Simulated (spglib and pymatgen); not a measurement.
**HfTi(PbO₃)₂ in I4mm**

Space group I4mm (No. 107); a = b = 5.7082 Å, c = 8.4262 Å, α = β = γ = 90.00°

```json
[
 {"atom": "Hf", "site": "2a", "symmetry": "4mm", "x": "0.0000", "y": "0.0000", "z": "0.2705"},
 {"atom": "Ti", "site": "2a", "symmetry": "4mm", "x": "0.0000", "y": "0.0000", "z": "0.7706"},
 {"atom": "Pb", "site": "4b", "symmetry": "2mm.", "x": "0.0000", "y": "0.5000", "z": "0.4945"},
 {"atom": "O", "site": "8c", "symmetry": "..m", "x": "0.2559", "y": "0.2559", "z": "0.3056"},
 {"atom": "O", "site": "2a", "symmetry": "4mm", "x": "0.0000", "y": "0.0000", "z": "0.5524"},
 {"atom": "O", "site": "2a", "symmetry": "4mm", "x": "0.0000", "y": "0.0000", "z": "0.0390"}
]
```

The cell is strained by +3 % along [110]; perpendicular directions and fractional coordinates are kept.

Which space group has the crystal after this change?

Orthorhombic, point group mm2 (order 4, from 8), Pearson symbol oF40. Geometry alone; nothing is said of energy. Sites in one of the equivalent settings:

Space group Fmm2 (No. 42); a = 8.0726 Å, b = 8.3148 Å, c = 8.4262 Å, α = β = γ = 90.00°

| atom | site | symmetry | x | y | z |
|---|---|---|---|---|---|
| Hf | 4a | mm2 | 0.0000 | 0.0000 | 0.2705 |
| Ti | 4a | mm2 | 0.0000 | 0.0000 | 0.7706 |
| Pb | 8b | ..2 | 0.2500 | 0.2500 | 0.4945 |
| O | 8c | m.. | 0.0000 | 0.2559 | 0.3056 |
| O | 8d | .m. | 0.2559 | 0.0000 | 0.3056 |
| O | 4a | mm2 | 0.0000 | 0.0000 | 0.5524 |
| O | 4a | mm2 | 0.0000 | 0.0000 | 0.0390 |

Structure: Materials Project mp-1224442, relaxed with DFT. Analysis: spglib and pymatgen, 0.01 Å.
